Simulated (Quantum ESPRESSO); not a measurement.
# Several settings converged on Sn (Imma, 2 atoms in the cell)

```xyz
2
Lattice="-2.9237 2.9237 1.5948 2.9237 -2.9237 1.5948 2.9237 2.9237 -1.5948" Properties=species:S:1:pos:R:3 pbc="T T T"
Sn     2.9237     0.0000     0.8474
Sn     0.0000     0.0000     0.0000
```

Base method: PBE, GBRV 1.5 ultrasoft (PBE) pseudopotentials (plane waves; Quantum ESPRESSO).

Base settings: ecutwfc = 40 Ry; ecutrho = 200 Ry; occupations = smearing; smearing = gaussian; degauss = 0.0073499 Ry; potentials = {Sn: sn_pbe_v1.4.uspp.F.UPF}; K_POINTS = automatic 4 4 4 0 0 0; conv_thr = 1e-11 Ry; mixing_beta = 0.5.

The count of work is k-points × plane waves × bands × iterations; it is no time. Core times come from one kind of shared machine, to one figure; runs under 30 s give none.

**The cutoff for other potential files**

Level: DFT, PBE, plane waves, PSlibrary PAW (PBE) pseudopotentials.

In this ladder: pseudopotentials = {Sn: Sn.pbe-dn-kjpaw_psl.1.0.0.UPF}. Moved along: ecutrho.

The second cell is the first with its lattice scaled by 0.98.

The mesh stays at the base's, so the ladder's end is converged at best in this setting alone.

```tsv
ecutwfc	free energy less the last step's (meV/atom)	energy of the compressed cell less the first (meV/atom)	pressure (GPa)	largest difference of a force vector from the last step's (eV/Å)	count of work / last
25 Ry	35549.65	45.70	-935.62	0.059	0.12
30 Ry	8775.96	-9.85	-298.95	0.023	0.16
38 Ry	704.42	44.07	-32.59	0.001	0.23
47 Ry	146.73	40.53	1.96	0.000	0.28
55 Ry	121.60	40.55	0.45	0.000	0.36
66 Ry	35.16	40.39	0.74	0.000	0.47
82 Ry	11.18	40.36	2.08	0.000	0.65
110 Ry	0.00	40.36	2.00	0.000	1.0
```

Coarsest ecutwfc that holds the energy of the compressed cell less the first within 0.2 meV/atom of the last step, with all finer ones: 47 Ry, at 0.28 of the last step's count of work; the step before is off by 3.7 meV/atom.

Coarsest ecutwfc that holds the pressure within 0.2 GPa of the last step, with all finer ones: 82 Ry; the step before is off by 1.3 GPa.

Coarsest ecutwfc that holds the forces within 0.02 eV/Å of the last step, with all finer ones: 38 Ry, at 0.23 of the last step's count of work; the step before is off by 0.023 eV/Å.

At the lowest cutoff the pressure lies 938 GPa under the last step's, the usual sign of Pulay stress in an incomplete plane-wave basis.

**The relaxed cell against the cutoff**

On Sn (I4_1/amd, 2 atoms in the cell): atoms on their sites.

In this ladder: calculation = vc-relax; tprnfor = default; tstress = default. Moved along: ecutrho.

The mesh stays at the base's, so the ladder's end is converged at best in this setting alone.

```csv
ecutwfc,relaxed volume (Å³/atom),relaxation steps,core time / last (rough)
20 Ry,20.406,10,0.2
24 Ry,21.597,5,0.2
28 Ry,23.602,5,0.2
34 Ry,26.598,5,0.3
40 Ry,28.226,4,0.4
48 Ry,27.046,5,0.5
60 Ry,28.062,5,0.8
80 Ry,27.999,5,1
```

Coarsest ecutwfc that holds the relaxed volume within 0.14 Å³/atom of the last step, with all finer ones: 60 Ry; the step before is off by 0.95 Å³/atom.

At the lowest cutoff the cell relaxes to a volume 27 % smaller than at the highest.

On the base run: the starting cell has typed, rounded lattice constants, without a prior relaxation at this level. Its lattice was rescaled by up to half a per cent. One atom was moved a little off its site on purpose. Without a gap this mesh is coarse (it stands for a supercell whose shortest vector is 13 Å).
